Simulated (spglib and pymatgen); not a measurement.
Film: V5Si3, P6₃/mcm (No. 193), a = b = 7.1121 Å, c = 4.8053 Å, α = β = 90.00°, γ = 120.00°.

Substrate: Pt, Fm-3m (No. 225), a = b = c = 3.9432 Å, α = β = γ = 90.00°; face (110).

Q: Find a small coincidence cell for low-index faces of V5Si3 on Pt (110), and its misfit.

A: One answer among several that fit: lattice matching after Zur and McGill, cells up to 250 Å², about 3 % in length and 1 % in angle, strain as put on the film; geometry alone, chemistry at the interface ignored.

```csv
film face,film meshes,substrate meshes,area (Å²),side 1 (Å),side 2 (Å),angle (°),strain 1 (%),strain 2 (%)
(001),none,–,–,–,–,–,–,–
(100),6,19,208.9,14.49,16.02,64.2,+1.9,-0.4
(110),4,21,230.9,4.83,47.81,90.0,+0.5,-3.0
(101),3,15,164.9,8.36,19.72,90.0,-2.5,+1.5
```

Pt: Structure: Materials Project mp-126, relaxed with DFT.

The structure is the DFT-relaxed one (GGA, GGA+U or r2SCAN) of Materials Project entry mp-570483. Worked out with spglib and pymatgen to 0.01 Å.
